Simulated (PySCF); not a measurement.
Gas-phase reaction: SnF3 + SnH2 + 3 F → 2 SnHF3

Energies from PySCF, thermal terms from the rigid-rotor harmonic-oscillator model, ideal gas at 1 bar. † marks an energy on the PBE0/def2-TZVP geometry and frequencies. MP2 freezes the core. Open shells (unrestricted): SnF3 (multiplicity 2), F (multiplicity 2, electronic degeneracy 6); the rest are closed-shell singlets. Spin-orbit splitting is ignored; it lowers the true energy and changes the entropy of F. Sn: scalar-relativistic def2 core potential, no spin-orbit coupling. SnF3, SnH2, SnHF3: computed as isolated molecules; such fragments, hydroxides, amides, oligomers or adducts are transient or little studied in the gas. MP2 isn't extrapolated to the basis-set limit; its ΔH°(298 K) is -1339.7 kJ in def2-SVP and -1409.7 kJ in def2-TZVPP. The harmonic model lacks anharmonicity and excited electronic states, which grow with temperature; levels with a mode under 35 cm⁻¹ are left out.

```
level               ΔE electronic, kJ  ΔH°(298 K), kJ  ΔS°(298 K), J/K  ΔG°(1400 K), kJ
------------------  -----------------  --------------  ---------------  ---------------
HF/def2-TZVP†                    -941            -924             -402             -362
MP2/def2-TZVPP†                 -1426           -1410             -402             -847
PBE/def2-TZVP†                  -1377           -1361             -402             -798
PBE0/def2-SVP†                  -1271           -1255             -402             -692
r2SCAN/def2-TZVP†               -1357           -1341             -402             -778
ωB97M-V/def2-TZVP†              -1356           -1339             -402             -777
```
ΔH° is lowest at MP2/def2-TZVPP† and highest at HF/def2-TZVP†. No reference value is set beside these.
